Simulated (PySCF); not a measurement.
Gas-phase reaction: SO2 + 6 F → SF6 + 2 O

Energies from PySCF (xtb for GFN2), thermal terms from the rigid-rotor harmonic-oscillator model, ideal gas at 1 bar. Table values come from the NASA 1993 polynomials. † marks an energy on the PBE0/def2-TZVP geometry and frequencies; other levels use their own. MP2 and CCSD(T) freeze the core. Open shells (unrestricted): F (multiplicity 2), O (multiplicity 3); the rest are closed-shell singlets. GFN2 has no spin-polarisation term. Spin-orbit splitting is ignored; it lowers the true energy and changes the entropy of F, O. MP2 isn't extrapolated to the basis-set limit. CCSD(T) isn't extrapolated to the basis-set limit. Warning, large T1 diagnostic: SO2 (CCSD(T)/def2-TZVPP†).

Levels: a) CCSD(T)/def2-TZVPP†; b) MP2/def2-TZVPP†; c) GFN2-xTB; d) LDA/def2-TZVP†; e) PBE0/def2-QZVP†.

Task: Order the levels by the distance of their ΔH°(298 K) from the table for this reaction, closest first.

Result: e (-2 kJ), a (+30 kJ), b (-52 kJ), c (+370 kJ), d (-401 kJ)

The table gives -902 kJ. The order holds for this reaction alone, and for the 1993 entries, some of which have been revised since.
